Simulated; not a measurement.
Molecule: Si₂H₄, charge 1, multiplicity 2. SMILES of the parent species: [SiH2]=[SiH2]

Atoms: Si1, Si2, H3, H4, H5, H6. Bonds: Si1-Si2, Si1-H3, Si1-H4, Si2-H5, Si2-H6.

Bond lengths (Å) and angles (degrees) optimised at PBE/6-31G* with the program; B3LYP/LANL2DZ with the program; MP2/6-31G* with the program, each started from the B3LYP-D3(BJ)/def2-TZVP structure of the last column. A row stands for all coordinates that are equal there. 6-31G* holds six Cartesian d functions. No wavenumbers were computed at PBE/6-31G*, B3LYP/LANL2DZ, MP2/6-31G*, so these may be saddle points.

```csv
coordinate,PBE/6-31G*,B3LYP/LANL2DZ,MP2/6-31G*,B3LYP-D3(BJ)/def2-TZVP
Si1-Si2,2.262,2.252,2.237,2.240
Si1-H3,1.488,1.470,1.470,1.469
Si2-Si1-H3,119.9,119.5,119.9,120.0
H3-Si1-H4,120.3,121.0,120.2,120.0
```

Mean signed difference of all 5 bond lengths from B3LYP-D3(BJ)/def2-TZVP: PBE/6-31G* 0.020 Å, B3LYP/LANL2DZ 0.004 Å, MP2/6-31G* 0.001 Å.
